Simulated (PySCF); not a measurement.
Gas-phase reaction: AlH(CH₃)₂ + HNC + N = Al(CH₃)₂NH₂ + CN

Computed with PySCF and rigid-rotor harmonic-oscillator thermochemistry at 1 bar. † marks an energy on the PBE0/def2-TZVP geometry and frequencies; other levels use their own. 6-31G* has spherical d functions here. Open shells (unrestricted): N (multiplicity 4), CN (multiplicity 2); the rest are closed-shell singlets. B3LYP is the form with VWN-RPA correlation. AlH(CH₃)₂, Al(CH₃)₂NH₂: computed as isolated molecules; such fragments, hydroxides, amides, oligomers or adducts are transient or little studied in the gas.

```csv
level,"ΔH°(298 K), kJ"
B3LYP/6-31G*,[?]
B3LYP/def2-TZVP†,[?]
BLYP/def2-TZVP†,-376
M06-2X/def2-TZVP†,[?]
PBE0/def2-SVP†,-339
LDA/def2-TZVP†,[?]
ωB97M-V/def2-TZVP†,-328
ωB97X-V/def2-TZVP†,-334
```

Q: Some entries are withheld; supply them.

A: 
- B3LYP/6-31G*, ΔH°(298 K), kJ: -331
- B3LYP/def2-TZVP†, ΔH°(298 K), kJ: -345
- M06-2X/def2-TZVP†, ΔH°(298 K), kJ: -344
- LDA/def2-TZVP†, ΔH°(298 K), kJ: -459
